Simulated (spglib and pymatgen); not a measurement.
# Cs: one structure

```cif
data_Cs4
_chemical_formula_sum 'Cs4'
_space_group_name_H-M_alt 'Pnma'
_space_group_IT_number 62
_space_group_name_Hall '-P 2ac 2n'
_cell_length_a 10.36718
_cell_length_b 8.23774
_cell_length_c 5.44396
_cell_angle_alpha 90.000
_cell_angle_beta 90.000
_cell_angle_gamma 90.000
loop_
_space_group_symop_operation_xyz
  'x, y, z'
  '-x, -y, -z'
  '-x+1/2, -y, z+1/2'
  'x+1/2, y, -z+1/2'
  'x+1/2, -y+1/2, -z+1/2'
  '-x+1/2, y+1/2, z+1/2'
  '-x, y+1/2, -z'
  'x, -y+1/2, z'
loop_
_atom_site_label
_atom_site_type_symbol
_atom_site_symmetry_multiplicity
_atom_site_Wyckoff_symbol
_atom_site_fract_x
_atom_site_fract_y
_atom_site_fract_z
_atom_site_occupancy
Cs1 Cs 4 c 0.36811 0.25000 0.33923 1
```

Compute the powder pattern for Co Kα radiation (λ = 1.79026 Å).

Simulated powder pattern, Co Kα, λ = 1.79026 Å (kinematic, ideal powder, no thermal factors, no anomalous dispersion; the 30 strongest lines at most, above 1 %, up to 2θ = 90°):

| 2θ (°) | I/Imax (%) | hkl |
|---|---|---|
| 21.41 | 16 | (101) |
| 22.73 | 79 | (011) |
| 23.55 | 100 | (210) |
| 24.85 | 27 | (111) |
| 25.10 | 43 | (020) |
| 27.59 | 49 | (201) |
| 33.22 | 11 | (121) |
| 35.73 | 6.2 | (301) |
| 37.64 | 43 | (221) |
| 37.99 | 6.3 | (311) |
| 39.75 | 12 | (102) |
| 40.41 | 12 | (400) |
| 41.82 | 17 | (112) |
| 42.83 | 15 | (031) |
| 43.30 | 21 | (230) |
| 44.17 | 6.9 | (321) |
| 45.54 | 6.7 | (212) |
| 46.86 | 23 | (411) |
| 47.60 | 14 | (122) |
| 48.17 | 15 | (420) |
| 51.25 | 13 | (312) |
| 51.53 | 6.2 | (040) |
| 56.20 | 7.1 | (132) |
| 59.44 | 12 | (241) |
| 60.34 | 11 | (431) |
| 61.65 | 7.9 | (113) |
| 64.09 | 6.7 | (332) |
| 69.17 | 7.6 | (313)+(051) |
| 71.66 | 6.4 | (621) |
| 83.28 | 9.2 | (513)+(451) |

Structure: Materials Project mp-1007976, relaxed with DFT. By spglib and pymatgen, symprec 0.01 Å.
